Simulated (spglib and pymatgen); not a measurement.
CrClO: orthorhombic, a = 3.1901 Å, b = 3.8666 Å, c = 7.9525 Å, α = 90.00°, β = 90.00°, γ = 90.00°.

**Question.** Give the spacings of the planes (103) and (210) and the angle between them.

**Answer.** d(103) = 2.039 Å, d(210) = 1.475 Å, angle between normals 53.8°; both lie in the zone [-3 6 1].

**Question.** Compute d for (233) and (3 -1 -1) and their interplanar angle.

**Answer.** d(233) = 0.938 Å, d(3 -1 -1) = 1.017 Å, angle between normals 71.0°; both lie in the zone [0 1 -1].

**Question.** Compute d for (313) and (-1 0 1) and their interplanar angle.

**Answer.** d(313) = 0.956 Å, d(-1 0 1) = 2.961 Å, angle between normals 134.5°; both lie in the zone [1 -6 1].

Coordinates from mp-22946 of the Materials Project (computed, not measured). Worked out with spglib and pymatgen to 0.01 Å.
